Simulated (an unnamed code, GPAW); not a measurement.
# Ni2PtSe2 (model structure): optical spectrum from first principles

Aim: the dielectric function of Ni2PtSe2 (model structure), and the optical constants that follow from it. The structure is a model built here, which may or may not match a known phase. It was built so: 1 of the 3 Ni atoms of the cell replaced by Pt in the R32 structure of Ni3Se2. The cell is first relaxed with the unnamed code.

Program: GPAW 26.7.0. Level of theory: DFT, RPBE, plane-wave PAW (GPAW data sets), scalar-relativistic, RPA, optical limit. Results are calculated unless marked as measured.

## Step 1: The starting structure

Symmetry: C2, No. 5, monoclinic system. Conventional cell: a = 6.067 Å, b = 6.137 Å, c = 4.315 Å, α = 90.00°, β = 90.92°, γ = 90.00°. Pt has 4 Se at 2.40 to 2.42 Å and 4 Ni at 2.62 to 2.66 Å nearest. Nearest to Se lie 2 Pt at 2.40 to 2.42 Å and 4 Ni at 2.40 to 2.42 Å. Nearest to Ni lie 4 Se at 2.40 to 2.42 Å and 2 Pt at 2.62 to 2.66 Å and 2 Ni at 2.62 to 2.66 Å. 1 of the 3 Ni atoms of the cell replaced by Pt in the R32 structure of Ni3Se2. Farther neighbours and most contacts between anions are not listed.

Structure file:

```cif
data_structure
_symmetry_space_group_name_H-M 'C2'
_symmetry_Int_Tables_number 5
_cell_length_a 6.0674
_cell_length_b 6.1366
_cell_length_c 4.3148
_cell_angle_alpha 90.000
_cell_angle_beta 90.925
_cell_angle_gamma 90.000
_cell_volume 160.63
loop_
_atom_site_label
_atom_site_type_symbol
_atom_site_symmetry_multiplicity
_atom_site_Wyckoff_symbol
_atom_site_fract_x
_atom_site_fract_y
_atom_site_fract_z
_atom_site_occupancy
Pt1 Pt 2 b 0.50000 0.25000 0.50000 1
Se1 Se 4 c 0.75000 0.00000 0.75000 1
Ni1 Ni 4 c 0.62500 0.87500 0.25000 1
```

## Step 2: Relaxation

The structure was built or cut out here, so it is relaxed before any spectrum is computed.

This step: DFT, RPBE, plane-wave PAW, default files, scalar-relativistic, relaxation (unnamed code).

Input file input.yaml:

```yaml
crystal:
  lattice:
    - [3.06829828, 1.77148284, 2.46274162]
    - [-3.06829828, 1.77148284, 2.46274162]
    - [0.0, -3.54296568, 2.46274162]
  atoms:
    - { symbol: Pt, position: [0.25, 0.75, 0.5] }
    - { symbol: Se, position: [0.75, 0.75, 0.75] }
    - { symbol: Se, position: [0.25, 0.25, 0.25] }
    - { symbol: Ni, position: [0.75, 0.5, 0.25], spin: 1.0 }
    - { symbol: Ni, position: [0.5, 0.25, 0.75], spin: 1.0 }
magnetization:
  spin_polarized: true
kpoints:
  mp_grid: { grid: [5, 5, 5] }
scf:
  occupations: { method: fermi_dirac, width: 0.05 }
hamiltonian:
  xc: rpbe
output:
  forces: true
  stress: true
relax:
  f_tol: 0.02
  max_steps: 50
  cell: {}
```

Started as:

```console
$ dft run input.yaml --threads 1 --pin off --max-ram 4096MiB --backend cpu --events-out ev --progress --plain --runs-dir out
```

Numbers of over 12 decimals in the logs are rounded to 6 here.

The log of the run:

```text
Engine: dft, x86_64-unknown-linux-gnu
Pseudopotentials: kind: paw
Pseudopotential: Pt, paw, valence charge 18, recommended cutoff 420 eV (normal), Pt.paw
Pseudopotential: Se, paw, valence charge 16, recommended cutoff 420 eV (normal), Se.paw
Pseudopotential: Ni, paw, valence charge 18, recommended cutoff 420 eV (normal), Ni.paw
Functional definition: RPBE
  parameter kappa = 0.804
  parameter beta = 0.066725
  exchange = rpbe_x(kappa = kappa, mu = beta*pi^2/3)
  correlation = pbe_c(beta = beta)
Crystal: 5 atoms, lattice volume = 80.316 Å³
Basis set: ecut = 420 eV, 1563 PW (Γ), exchange–correlation on 60×60×60 points (8 copies of the dense FFT grid, shifted against one another)
Bands: 53, of which v1, the nominal top of the filled ones, is band 43 counted from 1 (42 counted from 0)
Symmetry: 2 space group operations
Space group: C2 (ITA 5), of the structure as read, at distance tolerance 4.3e-5 Å
Magnetic group: BNS 5.13 (UNI 20), of the structure as read, at distance tolerance 4.3e-5 Å
k-points: 39 of 125 (time reversal used)
Non-local potential: Pt, projectors of the file, l = 0: 3, l = 1: 2, l = 2: 2, l = 3: 1
Non-local potential: Se, projectors of the file, l = 0: 2, l = 1: 2, l = 2: 3, l = 3: 1
Non-local potential: Ni, projectors of the file, l = 0: 3, l = 1: 2, l = 2: 3, l = 3: 1
PAW form: soft (Blöchl's): semilocal exchange-correlation on the pseudo side does not see the compensation charge
PAW frozen core: Pt, regenerated for the run's functional, and the local potential with it (the file was generated under x = pbe(κ = 0.804, μ = 0.219515), c = pbe(β = 0.066725))
PAW frozen core: Se, regenerated for the run's functional, and the local potential with it (the file was generated under x = pbe(κ = 0.804, μ = 0.219515), c = pbe(β = 0.066725))
PAW frozen core: Ni, regenerated for the run's functional, and the local potential with it (the file was generated under x = pbe(κ = 0.804, μ = 0.219515), c = pbe(β = 0.066725))
PAW one-centre angular grid: Pt, 590 points (default); XC on 64 Gauss nodes
PAW one-centre angular grid: Se, 590 points (default); XC on 64 Gauss nodes
PAW one-centre angular grid: Ni, 590 points (default); XC on 64 Gauss nodes
Initial density: superposition of atomic densities (chi_scale 0.1, normalization cell)
Starting moments: Σ|m| = 2 μB on 2 of 5 sites
Initial wavefunctions: pseudopotential atomic-orbital guess
Functional: x = rpbe, c = pbe(β = 0.066725)
SCF iter   1: F=—  HF=-35172.425156 eV  |F-HF|=—  |Δ(HF+E_count)|=         —  Δρ=5.61e-2 (↑2.89e-2 ↓5.61e-2)  dr2=5.55e0  dr2_m=3.61e-1  M=1.142 μB ∫|m|=1.421 μB  β_m=0.30  ethr=3.10e-3  ⟨swp⟩=6.1  Hψ=14103  notcnv=0  defer=1
Mixer restart at iter 1: flushing history
preconditioner: auto → Kerker (q_TF=auto, 2.760 Å⁻¹)  [metal: Δε(μ)=0.006 eV  Ē_g=9.300 eV  σ=0.050 eV  W_gap=0.03  n_scr=26 (ndim 8)  ℏωp=26.9 eV  f_vac=0.009  D(μ)=3.34/eV (n_scr^D=26)]
spin=Collinear: Kerker preconditioning applied to the charge; magnetization (m = ρ↑ − ρ↓) channel mixes plain (no charge-response kernel on spin).
SCF iter   2: F=—  HF=-35174.411999 eV  |F-HF|=—  |Δ(HF+E_count)|=    1.99e0  Δρ=4.05e-2 (↑1.97e-2 ↓4.05e-2)  dr2=2.13e0  dr2_m=3.63e-1  M=0.959 μB ∫|m|=1.257 μB  β_m=0.56  ethr=3.10e-3  ⟨swp⟩=2.4  Hψ=5907  notcnv=0  defer=211
SCF iter   3: F=—  HF=-35176.728253 eV  |F-HF|=—  |Δ(HF+E_count)|=    2.32e0  Δρ=4.28e-2 (↑7.08e-3 ↓4.28e-2)  dr2=2.00e0  dr2_m=3.09e-1  M=0.472 μB ∫|m|=0.756 μB  β_m=0.73  ethr=2.47e-3  ⟨swp⟩=2.1  Hψ=5065  notcnv=0  defer=215
SCF iter   4: F=—  HF=-35176.984533 eV  |F-HF|=—  |Δ(HF+E_count)|=   2.56e-1  Δρ=3.57e-2 (↑3.57e-2 ↓1.97e-2)  dr2=1.16e0  dr2_m=5.42e-2  M=0.200 μB ∫|m|=0.358 μB  β_m=0.68  ethr=2.32e-3  ⟨swp⟩=3.1  Hψ=8025  notcnv=0  defer=211
SCF iter   5: F=—  HF=-35176.808544 eV  |F-HF|=—  |Δ(HF+E_count)|=   1.76e-1  Δρ=2.21e-2 (↑2.21e-2 ↓1.76e-2)  dr2=8.31e-1  dr2_m=5.10e-3  M=0.034 μB ∫|m|=0.094 μB  β_m=0.84  ethr=1.34e-3  ⟨swp⟩=2.6  Hψ=5842  notcnv=0  defer=207
SCF iter   6: F=—  HF=-35176.949568 eV  |F-HF|=—  |Δ(HF+E_count)|=   1.41e-1  Δρ=1.05e-2 (↑1.05e-2 ↓6.52e-3)  dr2=1.72e-1  dr2_m=3.12e-3  M=0.051 μB ∫|m|=0.088 μB  β_m=0.85  ethr=9.67e-4  ⟨swp⟩=2.1  Hψ=5365  notcnv=0  defer=207
SCF iter   7: F=—  HF=-35176.930705 eV  |F-HF|=—  |Δ(HF+E_count)|=         —  Δρ=1.05e-3 (↑1.05e-3 ↓5.96e-4)  dr2=1.73e-3  dr2_m=2.75e-4  M=0.004 μB ∫|m|=0.012 μB  β_m=0.85  ethr=2.00e-4  ⟨swp⟩=2.3  Hψ=6315  notcnv=0  defer=203
Mixer restart at iter 7: flushing history
SCF iter   8: F=—  HF=-35176.932426 eV  |F-HF|=—  |Δ(HF+E_count)|=   1.72e-3  Δρ=2.95e-3 (↑2.45e-3 ↓2.95e-3)  dr2=1.44e-2  dr2_m=5.02e-5  M=0.002 μB ∫|m|=0.006 μB  β_m=0.85  ethr=2.01e-6  ⟨swp⟩=2.3  Hψ=8192  notcnv=0  defer=203
SCF iter   9: F=—  HF=-35176.930717 eV  |F-HF|=—  |Δ(HF+E_count)|=   1.71e-3  Δρ=9.19e-4 (↑9.19e-4 ↓5.73e-4)  dr2=1.12e-3  dr2_m=2.55e-5  M=0.001 μB ∫|m|=0.004 μB  β_m=0.73  ethr=2.01e-6  ⟨swp⟩=2.0  Hψ=8068  notcnv=0  defer=203
SCF iter  10: F=—  HF=-35176.930275 eV  |F-HF|=—  |Δ(HF+E_count)|=   4.42e-4  Δρ=6.09e-4 (↑3.89e-4 ↓6.09e-4)  dr2=6.30e-4  dr2_m=9.74e-6  M=0.001 μB ∫|m|=0.002 μB  β_m=0.71  ethr=1.31e-6  ⟨swp⟩=2.0  Hψ=7414  notcnv=0  defer=203
SCF iter  11: F=—  HF=-35176.930257 eV  |F-HF|=—  |Δ(HF+E_count)|=   1.74e-5  Δρ=2.69e-4 (↑1.56e-4 ↓2.69e-4)  dr2=1.25e-4  dr2_m=2.84e-6  M=0.001 μB ∫|m|=0.001 μB  β_m=0.80  ethr=7.33e-7  ⟨swp⟩=1.6  Hψ=4234  notcnv=0  defer=203
SCF iter  12: F=—  HF=-35176.930255 eV  |F-HF|=—  |Δ(HF+E_count)|=   1.81e-6  Δρ=5.34e-5 (↑5.34e-5 ↓4.68e-5)  dr2=1.26e-5  dr2_m=5.61e-7  M=0.000 μB ∫|m|=0.001 μB  β_m=0.90  ethr=1.45e-7  ⟨swp⟩=2.0  Hψ=4861  notcnv=0  defer=203
SCF iter  13: F=—  HF=-35176.930263 eV  |F-HF|=—  |Δ(HF+E_count)|=   7.66e-6  Δρ=2.90e-5 (↑2.90e-5 ↓2.50e-5)  dr2=2.79e-6  dr2_m=2.49e-8  M=0.000 μB ∫|m|=0.000 μB  β_m=0.77  ethr=1.47e-8  ⟨swp⟩=2.0  Hψ=5701  notcnv=0  defer=203
SCF iter  14: F=—  HF=-35176.930264 eV  |F-HF|=—  |Δ(HF+E_count)|=   9.86e-7  Δρ=2.19e-5 (↑2.19e-5 ↓1.38e-5)  dr2=1.11e-6  dr2_m=1.53e-8  M=-0.000 μB ∫|m|=0.000 μB  β_m=0.88  ethr=3.24e-9  ⟨swp⟩=2.0  Hψ=5851  notcnv=0  defer=203
SCF iter  15: F=—  HF=-35176.930264 eV  |F-HF|=—  |Δ(HF+E_count)|=   1.30e-7  Δρ=3.02e-6 (↑2.97e-6 ↓3.02e-6)  dr2=2.40e-8  dr2_m=5.61e-11  M=-0.000 μB ∫|m|=0.000 μB  β_m=0.86  ethr=1.29e-9  ⟨swp⟩=2.0  Hψ=5624  notcnv=0  defer=203
SCF iter  16: F=-35176.930264 eV  HF=-35176.930264 eV  |F-HF|=5.52e-8  |Δ(HF+E_count)|=   1.76e-8  Δρ=4.68e-6 (↑4.61e-6 ↓4.68e-6)  dr2=6.29e-8  dr2_m=5.35e-12  M=-0.000 μB ∫|m|=0.000 μB  ethr=2.79e-11  ⟨swp⟩=2.3  Hψ=12335  notcnv=0
[...]
Initial wavefunctions: pseudopotential atomic-orbital guess (no wavefunctions were taken with the density)
iter 1 solved again at ethr=2.59e-7 eV; its pass at ethr=3.10e-3 eV (dr2=2.23e-4 eV) is discarded
SCF iter   1: F=—  HF=-35177.269320 eV  |F-HF|=—  |Δ(HF+E_count)|=         —  Δρ=5.23e-4 (↑5.23e-4 ↓5.23e-4)  dr2=4.44e-5  dr2_m=1.75e-12  M=0.000 μB ∫|m|=0.000 μB  β_m=0.65  ethr=2.59e-7  ⟨swp⟩=3.1  Hψ=25232  notcnv=0
preconditioner: auto → Kerker (q_TF=auto, 2.214 Å⁻¹)  [metal: Δε(μ)=0.055 eV  Ē_g=9.079 eV  σ=0.050 eV  W_gap=0.26  n_scr=18 (ndim 8)  ℏωp=26.0 eV  f_vac=0.049  D(μ)=2.45/eV (n_scr^D=18)]
spin=Collinear: Kerker preconditioning applied to the charge; magnetization (m = ρ↑ − ρ↓) channel mixes plain (no charge-response kernel on spin).
SCF iter   2: F=—  HF=-35177.279948 eV  |F-HF|=—  |Δ(HF+E_count)|=   1.06e-2  Δρ=1.86e-4 (↑1.86e-4 ↓1.86e-4)  dr2=4.48e-6  dr2_m=3.72e-13  M=0.000 μB ∫|m|=0.000 μB  β_m=0.58  ethr=5.16e-8  ⟨swp⟩=2.0  Hψ=5800  notcnv=0
SCF iter   3: F=—  HF=-35177.281361 eV  |F-HF|=—  |Δ(HF+E_count)|=   1.41e-3  Δρ=5.31e-5 (↑5.31e-5 ↓5.31e-5)  dr2=1.47e-6  dr2_m=5.39e-14  M=0.000 μB ∫|m|=0.000 μB  β_m=0.53  ethr=5.21e-9  ⟨swp⟩=2.0  Hψ=7522  notcnv=0
SCF iter   4: F=—  HF=-35177.281450 eV  |F-HF|=—  |Δ(HF+E_count)|=   8.81e-5  Δρ=2.52e-5 (↑2.52e-5 ↓2.52e-5)  dr2=1.05e-6  dr2_m=1.79e-14  M=0.000 μB ∫|m|=0.000 μB  β_m=0.54  ethr=1.71e-9  ⟨swp⟩=2.0  Hψ=7244  notcnv=0
SCF iter   5: F=—  HF=-35177.281458 eV  |F-HF|=—  |Δ(HF+E_count)|=   8.24e-6  Δρ=1.88e-5 (↑1.88e-5 ↓1.88e-5)  dr2=8.44e-7  dr2_m=1.73e-14  M=0.000 μB ∫|m|=0.000 μB  β_m=0.77  ethr=1.22e-9  ⟨swp⟩=2.0  Hψ=4607  notcnv=0
SCF iter   6: F=—  HF=-35177.281462 eV  |F-HF|=—  |Δ(HF+E_count)|=   4.47e-6  Δρ=1.56e-5 (↑1.56e-5 ↓1.56e-5)  dr2=7.72e-7  dr2_m=2.90e-14  M=0.000 μB ∫|m|=0.000 μB  β_m=0.88  ethr=9.81e-10  ⟨swp⟩=2.0  Hψ=4870  notcnv=0
SCF iter   7: F=—  HF=-35177.281463 eV  |F-HF|=—  |Δ(HF+E_count)|=   8.40e-7  Δρ=1.57e-6 (↑1.56e-6 ↓1.57e-6)  dr2=1.72e-8  dr2_m=2.74e-14  M=0.000 μB ∫|m|=0.000 μB  β_m=0.94  ethr=8.98e-10  ⟨swp⟩=2.0  Hψ=6788  notcnv=0
SCF iter   8: F=—  HF=-35177.281463 eV  |F-HF|=—  |Δ(HF+E_count)|=   7.97e-9  Δρ=7.19e-7 (↑7.19e-7 ↓7.19e-7)  dr2=3.61e-9  dr2_m=5.25e-15  M=0.000 μB ∫|m|=0.000 μB  β_m=0.79  ethr=2.00e-11  ⟨swp⟩=2.0  Hψ=6582  notcnv=0
SCF iter   9: F=—  HF=-35177.281463 eV  |F-HF|=—  |Δ(HF+E_count)|=   3.18e-9  Δρ=3.46e-7 (↑3.46e-7 ↓3.45e-7)  dr2=7.64e-10  dr2_m=1.96e-15  M=0.000 μB ∫|m|=0.000 μB  β_m=0.90  ethr=4.19e-12  ⟨swp⟩=2.0  Hψ=6548  notcnv=0
SCF iter  10: F=—  HF=-35177.281588 eV  |F-HF|=—  |Δ(HF+E_count)|=   1.25e-4  Δρ=1.27e-6 (↑1.27e-6 ↓1.27e-6)  dr2=3.40e-9  dr2_m=2.42e-16  M=0.000 μB ∫|m|=0.000 μB  β_m=0.90  ethr=1.00e-12  ⟨swp⟩=3.3  Hψ=9262  notcnv=0
SCF iter  11: F=—  HF=-35177.281588 eV  |F-HF|=—  |Δ(HF+E_count)|=   1.88e-9  Δρ=1.21e-6 (↑1.21e-6 ↓1.21e-6)  dr2=3.14e-9  dr2_m=1.85e-16  M=0.000 μB ∫|m|=0.000 μB  β_m=0.95  ethr=1.00e-12  ⟨swp⟩=1.0  Hψ=4134  notcnv=0
SCF iter  12: F=—  HF=-35177.281588 eV  |F-HF|=—  |Δ(HF+E_count)|=   5.14e-9  Δρ=1.21e-6 (↑1.21e-6 ↓1.21e-6)  dr2=3.27e-9  dr2_m=1.89e-16  M=0.000 μB ∫|m|=0.000 μB  β_m=0.97  ethr=1.00e-12  ⟨swp⟩=2.0  Hψ=5564  notcnv=0
SCF iter  13: F=—  HF=-35177.281588 eV  |F-HF|=—  |Δ(HF+E_count)|=   9.95e-9  Δρ=7.47e-7 (↑7.47e-7 ↓7.47e-7)  dr2=1.10e-9  dr2_m=1.82e-16  M=0.000 μB ∫|m|=0.000 μB  β_m=0.99  ethr=1.00e-12  ⟨swp⟩=3.0  Hψ=8744  notcnv=0
SCF iter  14: F=—  HF=-35177.281588 eV  |F-HF|=—  |Δ(HF+E_count)|=   6.40e-9  Δρ=3.28e-7 (↑3.28e-7 ↓3.28e-7)  dr2=2.09e-10  dr2_m=3.39e-17  M=0.000 μB ∫|m|=0.000 μB  β_m=0.99  ethr=1.00e-12  ⟨swp⟩=2.0  Hψ=5796  notcnv=0
SCF iter  15: F=-35177.281588 eV  HF=-35177.281588 eV  |F-HF|=2.18e-11  |Δ(HF+E_count)|=   1.41e-9  Δρ=9.84e-8 (↑9.84e-8 ↓9.84e-8)  dr2=3.00e-11  dr2_m=1.21e-18  M=-0.000 μB ∫|m|=0.000 μB  ethr=1.00e-12  ⟨swp⟩=3.0  Hψ=13882  notcnv=0
the starting moments were not kept: the SCF closed with an absolute magnetisation of 1.5e-9 μB, where they sum to 2 μB in size (2 sites). That is at most 0.1 of that sum. Measured as dr2_m measures the in/out step, that magnetisation stands 6.1e-19 eV from none, at or under the dr2_threshold of 5.0e-11 eV: it is no larger than a step whose dr2_m would equal this threshold.
SCF 7 converged in 15 iterations: F = -35177.281588 eV  dr2 = 3.00e-11
relax step   7: F+E_penalty+E_count = -35177.28158802 eV  Δ(F+E_penalty+E_count) = -1.360e-3 eV  max|allowed force component| = 2.582e-3 eV/Å  Δτ_max = 0.0000 Å  P = -0.012 GPa  Ω = 85.934 Å³  stress off target by 2.70e-2 GPa  SCF on the basis re-selected at this cell (its energy is not comparable with the rows above)  (15 SCF iters)
basis re-selected at this cell: Δ(F+E_penalty+E_count) = -1.360e-3 eV, ΔP = -0.019 GPa vs the last step (what re-selecting the basis moved, of the pressure what is left beyond the Pulay correction that the steps carried, after the strain that the cell walked since its last selection, with what the two solves' SCF thresholds leave and, on support functions, any second-order correction that the steps lacked; it is no m [...]
SCF converged after 15 iterations
Magnetization: -0.0000 μB (43.0000 up, 43.0000 down)
Absolute magnetization: 0.0000 μB (∫|ρ↑−ρ↓|, with the PAW one-centre terms)
Spin contamination: 0.0000 ħ² per cell (⟨S²⟩ above its minimum at these occupations)
Per-site moments (μB) at R_I (Å): [(-3.4432462322285905e-10, 1.039435), (3.281389373580236e-11, 0.988355), (3.281395955473013e-11, 0.988355), (-2.2062130541949742e-10, 0.988355), (-2.206209558042712e-10, 0.988355)]
Free energy (F): -35177.281588 eV
Harris-Foulkes:  -35177.281588 eV  (|F-HF|=2.18e-11)
Internal energy: -35177.261723 eV  (E = F + TS)
E sigma→0 (E₀):  -35177.271656 eV
Entropy (-TS):   -0.019865 eV (-3.973 meV/atom)
Fermi energy:    13.913505 eV
--- Per-component energies (eV) ---
  E_band       = -1636.296355
  E_kinetic    = 1440.424634
  E_local      = -15107.778780  (includes V_loc(G=0)·N_el)
  E_nonlocal   = 294.986275
  E_hartree    = 6688.038931
  E_xc         = -637.507491
  E_vxc        = -713.855503  (∫ρ·V_xc dr)
  E_paw        = -16587.964629  (= ΣΔE_a)
  E_vpaw       = -926.151515  (= ΣTr[D̂ρ^β])
  E_aug_tail   = 0.000135  (compensation charges beyond the density's cutoff)
  E_ewald      = -11266.785587
  E_core_change = -0.675210  (= ΣΔE_core)
  E_smearing   = -0.019865  (= −TS)
  E_closure    = 0.000000  (closes the sum)
  Σ components = -35177.281588   (vs F -35177.281588, Δ=0.00e0)
--- Forces (eV/Å), atoms counted from 1 ---
  atom   1  Pt    -0.00027140     0.00000000     0.00000000
  atom   2  Se    -0.00056022    -0.00077120    -0.00045041
  atom   3  Se    -0.00056022     0.00077120     0.00045041
  atom   4  Ni     0.00069571     0.00258170     0.00236413
  atom   5  Ni     0.00069571    -0.00258170    -0.00236413
  max |Σ_I F_I| component: 4.09e-7 eV/Å
--- Stress (GPa, compression-positive) ---
       -0.027020       0.000000       0.000000
        0.000000       0.007248      -0.006618
        0.000000      -0.006618      -0.016425
  P = ⅓ Tr σ = -0.0121 GPa (-0.121 kbar)
--- Relaxed structure (6 steps of the walk, 6 accepted, 1 SCFs on fresh bases) ---
  F+E_penalty+E_count = -35177.28158802 eV   max|allowed force component| = 2.582e-3 eV/Å   (the final SCF, on the basis selected at the relaxed cell)
  cell:  # Å, volume = 85.9340 Å³
    - [3.152188, 1.846273, 2.545576]
    - [-3.152188, 1.846273, 2.545576]
    - [0.0, -3.571567, 2.458554]
  atoms:
    - { symbol: Pt, position: [0.248512, 0.751488, 0.500000] }
    - { symbol: Se, position: [0.753216, 0.751553, 0.772455] }
    - { symbol: Se, position: [0.248447, 0.246784, 0.227545] }
    - { symbol: Ni, position: [0.746819, 0.496994, 0.254635] }
    - { symbol: Ni, position: [0.503006, 0.253181, 0.745365] }
```

Wall time 2.3 min (1 thread of Intel Xeon 6975P-C (Granite Rapids), shared host); peak memory 0.59 GiB.

Step by step:

| step | energy less that of the first step (eV) | largest force component (eV/Å) | pressure (GPa) | volume (Å³) |
| --- | --- | --- | --- | --- |
| 1 | 0.0000 | 1.1831 | 12.36 | 80.32 |
| 2 | -0.3296 | 0.3207 | 1.24 | 85.58 |
| 3 | -0.3450 | 0.1312 | 0.24 | 86.00 |
| 4 | -0.3489 | 0.0329 | 0.00 | 86.00 |
| 5 | -0.3499 | 0.0030 | 0.00 | 85.94 |
| 6 | -0.3500 | 0.0026 | 0.01 | 85.93 |
| 7* | -0.3513 | 0.0026 | -0.01 | 85.93 |

Relaxation steps marked * repeat the geometry before them on a plane-wave basis chosen anew for their cell, so energy and pressure can jump there.

The run keeps the 2 symmetry operations that it works with, so distortions that break them were not tested.

| cell as run | before | after | change |
| --- | --- | --- | --- |
| a (Å) | 4.315 | 4.453 | +3.2 % |
| b (Å) | 4.315 | 4.453 | +3.2 % |
| c (Å) | 4.315 | 4.336 | +0.5 % |
| α (°) | 90.65 | 91.00 | +0.4 % |
| β (°) | 90.65 | 91.00 | +0.4 % |
| γ (°) | 90.65 | 90.14 | -0.6 % |
| volume (Å³/atom) | 16.06 | 17.19 | +7.0 % |

The atoms that moved most (Å, as changes of fractional coordinates times the final cell):

| atom | dx | dy | dz | length |
| --- | --- | --- | --- | --- |
| Se3 | 0.005 | 0.071 | -0.067 | 0.098 |
| Se2 | 0.005 | -0.071 | 0.067 | 0.098 |
| Ni5 | -0.001 | 0.028 | 0.004 | 0.028 |
| Ni4 | -0.001 | -0.028 | -0.004 | 0.028 |
| Pt1 | -0.009 | 0.000 | 0.000 | 0.009 |

The relaxed structure:

```cif
data_structure
_symmetry_space_group_name_H-M 'P 1'
_symmetry_Int_Tables_number 1
_cell_length_a 4.4525
_cell_length_b 4.4525
_cell_length_c 4.3360
_cell_angle_alpha 90.996
_cell_angle_beta 90.996
_cell_angle_gamma 90.138
_cell_volume 85.93
loop_
_atom_site_label
_atom_site_type_symbol
_atom_site_fract_x
_atom_site_fract_y
_atom_site_fract_z
_atom_site_occupancy
Pt1 Pt 0.24851 0.75149 0.50000 1
Se2 Se 0.75322 0.75155 0.77245 1
Se3 Se 0.24845 0.24678 0.22755 1
Ni4 Ni 0.74682 0.49699 0.25463 1
Ni5 Ni 0.50301 0.25318 0.74537 1
```

The relaxation ends with a largest force component of 0.0026 eV/Å and a pressure of -0.01 GPa. No moment survives the cycle: this start ends non-magnetic.

[end of part 1 of 3]

[Machine, clock and banner lines and Python warnings are left out of the logs.]

[Logs are printed without paths, hosts, clocks, repeated set-up lines and the standing remarks that a program may print on its own settings, such as how far it seeks lower states.]

[Hosts, paths, dates, database ids (printed as entryN), source tags and the programs' standing remarks are cut or masked in the printed files.]
